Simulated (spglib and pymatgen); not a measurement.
Space group Ibam (No. 72); a = 10.2781 Å, b = 11.8276 Å, c = 6.0322 Å, α = β = γ = 90.00°

```csv
atom,site,symmetry,x,y,z
Dy,8j,..m,0.2736,0.1344,0.0000
Ge,4b,222,0.0000,0.5000,0.2500
Ge,8g,.2.,0.0000,0.2235,0.2500
Ge,8j,..m,0.3379,0.4018,0.0000
Ir,4a,222,0.0000,0.0000,0.2500
Ir,8j,..m,0.1111,0.3579,0.0000
```

Task: How many optical modes are there at Γ, of which symmetry, and which show in IR and Raman spectra?

Result: Point group mmm, 20 atoms in the primitive cell, 60 modes. Γ = 7Ag + 10B1g + 6B2g + 7B3g + 4Au + 7B1u + 9B2u + 10B3u. Acoustic: B1u + B2u + B3u. IR active: 6B1u + 8B2u + 9B3u. Raman active: 7Ag + 10B1g + 6B2g + 7B3g. Silent: 4Au. (Labels as in phonopy's character tables, standard setting.)

Task: Which tensor components does the point group allow?

Result: Point group: mmm
Centre of inversion: yes
Chiral (Sohncke) group: no
Spontaneous polarisation: forbidden
Dielectric tensor: 3 independent; non-zero ε11, ε22, ε33
Piezoelectric tensor: all zero
Elastic tensor: 9 independent; non-zero C11, C12, C13, C22, C23, C33, C44, C55, C66

(Cartesian frame: a along x, b in the xy plane; Voigt indices.)

Structure: Materials Project mp-1190128, relaxed with DFT. By spglib and pymatgen, symprec 0.01 Å.
